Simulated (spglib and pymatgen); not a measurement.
## Zr$_{5}$ZnSn$_{3}$: a form to analyse

Consider the following.

```
Zr5ZnSn3
1.0
    8.68272     0.00000     0.00000
   -4.34136     7.51946     0.00000
    0.00000     0.00000     5.87867
Zr Zn Sn
10 2 6
Direct
  0.33333   0.66667   0.50000
  0.66667   0.33333   0.50000
  0.66667   0.33333   0.00000
  0.33333   0.66667   0.00000
  0.73294   0.00000   0.25000
  0.26706   0.00000   0.75000
  0.73294   0.73294   0.75000
  0.26706   0.26706   0.25000
  0.00000   0.73294   0.25000
  0.00000   0.26706   0.75000
  0.00000   0.00000   0.50000
  0.00000   0.00000   0.00000
  0.38493   0.00000   0.25000
  0.61507   0.00000   0.75000
  0.38493   0.38493   0.75000
  0.61507   0.61507   0.25000
  0.00000   0.38493   0.25000
  0.00000   0.61507   0.75000
```

Q: Find the space group, the conventional cell and the occupied Wyckoff positions.

A: Hexagonal, point group 6/mmm, Pearson symbol hP18; the primitive cell holds 18 atoms. Sites, in one of the equivalent choices of origin:

Space group P6₃/mcm (No. 193); a = b = 8.683 Å, c = 5.879 Å, α = β = 90.00°, γ = 120.00°

```
atom  site  symmetry       x       y       z
----  ----  --------  ------  ------  ------
Zr      4d       3.2  0.3333  0.6667  0.0000
Zr      6g       m2m  0.2671  0.2671  0.2500
Zn      2b      -3.m  0.0000  0.0000  0.0000
Sn      6g       m2m  0.6151  0.6151  0.2500
```

Structure: Materials Project mp-1189981, relaxed with DFT. Worked out with spglib and pymatgen to 0.01 Å.
